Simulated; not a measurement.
**MnSi in P6₃/mmc**

Space group P6₃/mmc (No. 194); a = b = 2.751 Å, c = 7.077 Å, α = β = 90.00°, γ = 120.00°

```json
[
 {"atom": "Mn", "site": "2a", "symmetry": "-3m.", "x": "0.0000", "y": "0.0000", "z": "0.0000"},
 {"atom": "Si", "site": "2c", "symmetry": "-6m2", "x": "0.3333", "y": "0.6667", "z": "0.2500"}
]
```

The cell is strained by -2 % along [110]; perpendicular directions and fractional coordinates are kept.

**Question.** Which space group has the crystal after this change?

**Answer.** Orthorhombic, point group mmm (order 8, from 24), Pearson symbol oS8. Geometry alone; nothing is said of energy. Sites in one of the equivalent settings:

Space group Cmcm (No. 63); a = 2.6956 Å, b = 4.7641 Å, c = 7.0771 Å, α = 90.00°, β = 90.00°, γ = 90.00°

| atom | site | symmetry | x | y | z |
|---|---|---|---|---|---|
| Mn | 4a | 2/m.. | 0.0000 | 0.0000 | 0.0000 |
| Si | 4c | m2m | 0.0000 | 0.3333 | 0.2500 |

The structure was relaxed: PBE, magnetic, in a state not proven the lowest, no dispersion term. These elements were put into this structure type; it need not be a real phase. By spglib and pymatgen, symprec 0.01 Å.
